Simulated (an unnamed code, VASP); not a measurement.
# Cross-check of Ge3H (armchair Ge ribbon N=6 H edges) between VASP and the unnamed code

Wanted: the spread between two codes on one cell, functional and k mesh. Of the first pair: The structure shown is the start of the unnamed-code relaxation below; VASP solves that cell, so the two are compared at the walk's first step.

Program: the unnamed code. Level of theory: plane waves, with VASP 6.6.1 beside it; PBE. Results are calculated unless marked as measured.

## Step 1: The starting structure

The cell holds 16 atoms: 12 Ge and 4 H. Its edges and angles: a = 19.834 Å, b = 7.670 Å, c = 7.080 Å, α = 90.0°, β = 90.0°, γ = 90.0°. Vacuum lies along a and b. The structure's axis is c.

## Step 2: unnamed code: relaxation, PBE

The unnamed code runs on its default PAW (the set named soft_2) files.

The two programs are compared at the cell with which this relaxation starts, whose forces are those of its first step.

input.yaml reads:

```yaml
crystal:
  lattice:
    - [19.834, 0.0, 0.0]
    - [0.0, 7.67, 0.0]
    - [0.0, 0.0, 7.08]
  atoms:
    - { symbol: Ge, position: [0.242396812, 0.543676662, 0.0] }
    - { symbol: Ge, position: [0.448489375, 0.543676662, 0.0] }
    - { symbol: Ge, position: [0.654581939, 0.543676662, 0.0] }
    - { symbol: Ge, position: [0.242396812, 0.456323338, 0.333333333] }
    - { symbol: Ge, position: [0.448489375, 0.456323338, 0.333333333] }
    - { symbol: Ge, position: [0.654581939, 0.456323338, 0.333333333] }
    - { symbol: H, position: [0.823560375, 0.543676662, 0.393361582] }
    - { symbol: H, position: [0.176464657, 0.456323338, 0.439971751] }
    - { symbol: Ge, position: [0.345443093, 0.543676662, 0.5] }
    - { symbol: Ge, position: [0.551535657, 0.543676662, 0.5] }
    - { symbol: Ge, position: [0.75762822, 0.543676662, 0.5] }
    - { symbol: Ge, position: [0.345443093, 0.456323338, 0.833333333] }
    - { symbol: Ge, position: [0.551535657, 0.456323338, 0.833333333] }
    - { symbol: Ge, position: [0.75762822, 0.456323338, 0.833333333] }
    - { symbol: H, position: [0.176464657, 0.543676662, 0.893361582] }
    - { symbol: H, position: [0.823560375, 0.456323338, 0.939971751] }
kpoints:
  mp_grid: { grid: [1, 1, 12] }
scf:
  occupations: { method: fermi_dirac, width: 0.05 }
hamiltonian:
  xc: pbe
relax:
  cell: { fix: [a, b, alpha, beta, gamma] }
  max_steps: 45
  f_tol: 0.03
```

Started as:

```console
dft run input.yaml --threads 4 --pin off --max-ram 16384MiB --backend cpu --events-out ev --progress --plain --runs-dir out
```

Numbers of over 12 decimals in the logs are rounded to 6 here.

The program printed:

```text
Engine: dft, aarch64-unknown-linux-gnu
Pseudopotentials: kind: paw
Pseudopotential: Ge, paw, valence charge 14, recommended cutoff 420 eV (normal), Ge.paw
Pseudopotential: H, paw, valence charge 1, recommended cutoff 420 eV (normal), H.paw
Functional definition: PBE
  parameter kappa = 0.804
  parameter beta = 0.066725
  exchange = pbe_x(kappa = kappa, mu = beta*pi^2/3)
  correlation = pbe_c(beta = beta)
Crystal: 16 atoms, lattice volume = 1077.058 Å³
Basis set: ecut = 420 eV, 21053 PW (Γ), exchange–correlation on 270×108×96 points (8 copies of the dense FFT grid, shifted against one another)
Bands: 104, of which v1, the nominal top of the filled ones, is band 86 counted from 1 (85 counted from 0)
Symmetry: 4 space group operations
Space group: P2/c (ITA 13), of the structure as read, at distance tolerance 1.0e-4 Å
k-points: 7 of 12
Non-local potential: Ge, projectors of the file, l = 0: 2, l = 1: 2, l = 2: 3, l = 3: 1
Non-local potential: H, projectors of the file, l = 0: 2, l = 1: 1
PAW form: soft (Blöchl's): semilocal exchange-correlation on the pseudo side does not see the compensation charge
PAW one-centre angular grid: Ge, 590 points (default); XC on 64 Gauss nodes
PAW one-centre angular grid: H, 110 points (default); XC on 64 Gauss nodes
Initial density: superposition of atomic densities (neutral atoms: chi_scale 0, normalization atom), corrected by the library's trained network
Initial wavefunctions: pseudopotential atomic-orbital guess
Functional: x = pbe(κ = 0.804, μ = 0.219515), c = pbe(β = 0.066725)
SCF iter   1: F=—  HF=-51595.167964 eV  |F-HF|=—  |Δ(HF+E_count)|=         —  Δρ=1.67e-3  dr2=8.24e-2  ethr=1.77e-3  ⟨swp⟩=6.3  Hψ=2733  notcnv=0  defer=12
preconditioner: auto → Resta (q_TF=auto, 2.010 Å⁻¹)  ε∞=2.2  [insulator: Δε(μ)=0.404 eV  Ē_g=7.563 eV  σ=0.050 eV  W_gap=0.97  n_scr=156 (ndim 8)  ℏωp=8.2 eV  f_vac=0.613  D(μ)=0.13/eV (n_scr^D=0)  ε∞_Penn≈2.2  vacuum switching on, ρ_ref=4.1e-3 e/Å³]
SCF iter   2: F=—  HF=-51595.164720 eV  |F-HF|=—  |Δ(HF+E_count)|=   3.24e-3  Δρ=8.59e-4  dr2=2.63e-2  ethr=4.79e-5  ⟨swp⟩=3.0  Hψ=1510  notcnv=0  defer=58
SCF iter   3: F=—  HF=-51595.173743 eV  |F-HF|=—  |Δ(HF+E_count)|=   9.02e-3  Δρ=6.57e-4  dr2=3.78e-2  ethr=1.53e-5  ⟨swp⟩=3.0  Hψ=1335  notcnv=0  defer=58
SCF iter   4: F=—  HF=-51595.175488 eV  |F-HF|=—  |Δ(HF+E_count)|=   1.74e-3  Δρ=2.21e-4  dr2=1.86e-3  ethr=1.53e-5  ⟨swp⟩=2.0  Hψ=825  notcnv=0  defer=58
SCF iter   5: F=—  HF=-51595.177100 eV  |F-HF|=—  |Δ(HF+E_count)|=   1.61e-3  Δρ=9.36e-5  dr2=1.50e-4  ethr=1.08e-6  ⟨swp⟩=3.0  Hψ=1295  notcnv=0  defer=58
SCF iter   6: F=—  HF=-51595.177590 eV  |F-HF|=—  |Δ(HF+E_count)|=   4.90e-4  Δρ=3.29e-5  dr2=1.46e-5  ethr=8.70e-8  ⟨swp⟩=2.0  Hψ=852  notcnv=0  defer=58
SCF iter   7: F=—  HF=-51595.177557 eV  |F-HF|=—  |Δ(HF+E_count)|=   3.34e-5  Δρ=1.04e-5  dr2=3.70e-6  ethr=8.51e-9  ⟨swp⟩=3.0  Hψ=1512  notcnv=0  defer=58
SCF iter   8: F=—  HF=-51595.177557 eV  |F-HF|=—  |Δ(HF+E_count)|=   1.00e-7  Δρ=3.35e-6  dr2=2.60e-7  ethr=2.15e-9  ⟨swp⟩=3.0  Hψ=1305  notcnv=0  defer=58
SCF iter   9: F=-51595.177557 eV  HF=-51595.177557 eV  |F-HF|=1.45e-7  |Δ(HF+E_count)|=   4.66e-7  Δρ=1.02e-6  dr2=1.46e-8  ethr=5.81e-11  ⟨swp⟩=4.0  Hψ=2143  notcnv=0
SCF 1 converged in 9 iterations: F = -51595.177557 eV  dr2 = 1.46e-8
  greatest PAW one-centre occupation: 0.998 electrons in one spin orbital (limit 2), on the Ge atom at site 13 (counted from 0), in its partial waves of l = 2
relax step   1: F+E_penalty+E_count = -51595.17755726 eV  Δ(F+E_penalty+E_count) = +0.000e0 eV  max|allowed force component| = 1.226e0 eV/Å  Δτ_max = 0.0000 Å  P = -0.391 GPa  Ω = 1077.058 Å³  fix = [a, b, alpha, beta, gamma]  reactions: a -0.550, b +0.281 GPa; alpha -0.115 GPa/rad  (9 SCF iters, dr2 threshold 1.00e-7 eV, accepted)
[...]
relax step   5: F+E_penalty+E_count = -51595.69033171 eV  Δ(F+E_penalty+E_count) = -1.393e-3 eV  max|allowed force component| = 4.303e-2 eV/Å  Δτ_max = 0.0360 Å  P = +0.082 GPa  Ω = 1066.241 Å³  energy of the carried Pulay correction = +9.709e-4 eV  fix = [a, b, alpha, beta, gamma]  reactions: a -0.032, b +0.273 GPa; alpha -0.020 GPa/rad  (7 SCF iters, dr2 threshold 1.18e-7 eV, accepted)
[...]
relax step   6: F+E_penalty+E_count = -51595.69234813 eV  Δ(F+E_penalty+E_count) = -2.016e-3 eV  max|allowed force component| = 9.281e-3 eV/Å  Δτ_max = 0.0258 Å  P = +0.083 GPa  Ω = 1066.089 Å³  energy of the carried Pulay correction = +9.846e-4 eV  fix = [a, b, alpha, beta, gamma]  reactions: a -0.010, b +0.270 GPa; alpha -0.004 GPa/rad  (7 SCF iters, dr2 threshold 1.16e-7 eV, accepted)
[...]
relax step   7: F+E_penalty+E_count = -51595.69146537 eV  Δ(F+E_penalty+E_count) = +8.828e-4 eV  max|allowed force component| = 9.202e-3 eV/Å  Δτ_max = 0.0000 Å  P = +0.082 GPa  Ω = 1066.089 Å³  fix = [a, b, alpha, beta, gamma]  reactions: a -0.011, b +0.270 GPa; alpha -0.004 GPa/rad  stress off target by 1.13e-2 GPa on what of the cell is left free  SCF on the basis re-selected at this cell (its energy is not comparable with the rows above)  (6 SCF iters)
basis re-selected at this cell: Δ(F+E_penalty+E_count) = +8.828e-4 eV, ΔP = -0.001 GPa vs the last step (what re-selecting the basis moved, of the pressure what is left beyond the Pulay correction that the steps carried, after the strain that the cell walked since its last selection, with what the two solves' SCF thresholds leave and, on support functions, any second-order correction that the steps lacked; it is no m [...]
SCF converged after 6 iterations
Free energy (F): -51595.691465 eV
Harris-Foulkes:  -51595.691465 eV  (|F-HF|=5.09e-11)
Internal energy: -51595.690357 eV  (E = F + TS)
E sigma→0 (E₀):  -51595.690911 eV
Entropy (-TS):   -0.001108 eV (-0.069 meV/atom)
Fermi energy:    -1.138859 eV
--- Per-component energies (eV) ---
  E_band       = -3371.242359
  E_kinetic    = 1373.231527
  E_local      = -72725.806674  (includes V_loc(G=0)·N_el)
  E_nonlocal   = 5015.856774
  E_hartree    = 33751.710250
  E_xc         = -931.006362
  E_vxc        = -804.495391  (∫ρ·V_xc dr)
  E_paw        = -24226.978889  (= ΣΔE_a)
  E_vpaw       = -3733.447956  (= ΣTr[D̂ρ^β])
  E_aug_tail   = -0.001059  (compensation charges beyond the density's cutoff)
  E_ewald      = 6147.304076
  E_smearing   = -0.001108  (= −TS)
  E_closure    = -0.000000  (closes the sum)
  Σ components = -51595.691465   (vs F -51595.691465, Δ=0.00e0)
--- Forces (eV/Å), atoms counted from 1 ---
  atom   1  Ge    -0.00920212     0.00057339    -0.00144087
  atom   2  Ge     0.00355168     0.00083219     0.00062012
  atom   3  Ge    -0.00257206    -0.00059944     0.00727586
  atom   4  Ge    -0.00920212    -0.00057339     0.00144087
  atom   5  Ge     0.00355168    -0.00083219    -0.00062012
  atom   6  Ge    -0.00257206     0.00059944    -0.00727586
  atom   7  H     -0.00833370    -0.00105467     0.00826415
  atom   8  H      0.00833370     0.00105467    -0.00826415
  atom   9  Ge     0.00257206    -0.00059944     0.00727586
  atom  10  Ge    -0.00355168     0.00083219     0.00062012
  atom  11  Ge     0.00920212     0.00057339    -0.00144087
  atom  12  Ge     0.00257206     0.00059944    -0.00727586
  atom  13  Ge    -0.00355168    -0.00083219    -0.00062012
  atom  14  Ge     0.00920212    -0.00057339     0.00144087
  atom  15  H      0.00833370    -0.00105467     0.00826415
  atom  16  H     -0.00833370     0.00105467    -0.00826415
  max |Σ_I F_I| component: 3.47e-18 eV/Å
--- Stress (GPa, compression-positive) ---
       -0.011439       0.000000       0.000000
        0.000000       0.270224       0.004256
        0.000000       0.004256      -0.011301
  P = ⅓ Tr σ = 0.0825 GPa (0.825 kbar)
--- Relaxed structure (6 steps of the walk, 6 accepted, 1 SCFs on fresh bases) ---
  F+E_penalty+E_count = -51595.69146537 eV   max|allowed force component| = 9.202e-3 eV/Å   (the final SCF, on the basis selected at the relaxed cell)
  cell:  # Å, volume = 1066.0887 Å³
    - [19.834, 0.0, 0.0]
    - [0.0, 7.67, 0]
    - [0.0, 0, 7.007897]
  atoms:
    - { symbol: Ge, position: [0.249032, 0.544903, 0.00526254] }
    - { symbol: Ge, position: [0.448833, 0.543762, -1.2719266153401218e-5] }
    - { symbol: Ge, position: [0.652259, 0.545684, -0.000381667] }
    - { symbol: Ge, position: [0.249032, 0.455097, 0.328071] }
    - { symbol: Ge, position: [0.448833, 0.456238, 0.333346] }
    - { symbol: Ge, position: [0.652259, 0.454316, 0.333715] }
    - { symbol: H, position: [0.817428, 0.495001, 0.398226] }
    - { symbol: H, position: [0.182597, 0.504999, 0.435107] }
    - { symbol: Ge, position: [0.347766, 0.545684, 0.499618] }
    - { symbol: Ge, position: [0.551192, 0.543762, 0.499987] }
    - { symbol: Ge, position: [0.750993, 0.544903, 0.505263] }
    - { symbol: Ge, position: [0.347766, 0.454316, 0.833715] }
    - { symbol: Ge, position: [0.551192, 0.456238, 0.833346] }
    - { symbol: Ge, position: [0.750993, 0.455097, 0.828071] }
    - { symbol: H, position: [0.182597, 0.495001, 0.898226] }
    - { symbol: H, position: [0.817428, 0.504999, 0.935107] }
```

Elapsed: 84 s, on 4 threads of Arm Neoverse V1, shared host; peak memory 2.6 GiB.

(Continued in part 2 of 2.)

[Lines on the potential files, build, host, timing and source positions are cut from VASP's logs without a mark.]

[Logs are printed without paths, hosts, clocks, repeated set-up lines and the standing remarks that a program may print on its own settings, such as how far it seeks lower states.]

[Hosts, paths, dates, database ids (printed as entryN), source tags and the programs' standing remarks are cut or masked in the printed files.]

[VASP runs that did not converge can be left out without a line of their own.]
